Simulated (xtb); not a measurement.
CH5AlAsF, SMILES [AsH2][Al]([CH3])[F]. All values are semi-empirical tight-binding results from xtb (GFN2-xTB unless named), good for trends rather than for accurate numbers. The structure is a stationary point at GFN2-xTB. The structure was generated by enumeration; whether it is a known compound was not checked.

For metal compounds this method's bond lengths and energies can be far off.

Computed properties:
```json
{
  "orbital_gap": "3.64 eV",
  "zero_point_energy": "31.3 kcal/mol",
  "G − E(el) at 298.15 K (modified RRHO)": "10.0 kcal/mol"
}
```
